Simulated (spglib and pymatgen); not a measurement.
Space group P4/mbm (No. 127); a = 8.029 Å, b = 8.029 Å, c = 3.803 Å, α = 90.00°, β = 90.00°, γ = 90.00°

```
atom  site  symmetry       x       y       z
----  ----  --------  ------  ------  ------
Sm      4h      m.2m  0.1729  0.3271  0.5000
In      2a     4/m..  0.0000  0.0000  0.0000
Au      4g      m.2m  0.3735  0.1265  0.0000
```

**Question.** What layers does a cut along (001) meet, and what is the surface unit cell?

**Answer.** Surface mesh 8.029 Å × 8.029 Å, angle 90.0°, area 64.47 Å². The stacking repeats (up to a lateral shift) every 3.803 Å. Layers (atoms within 0.1 Å grouped), per mesh:

| layer | height (Å) | atoms | gap to next (Å) |
|---|---|---|---|
| 1 | 0.00 | Sm4 | 1.90 |
| 2 | 1.90 | Au4 In2 | 1.90 |

Coordinates from mp-1205925 of the Materials Project (computed, not measured). Analysis: spglib and pymatgen, 0.01 Å.
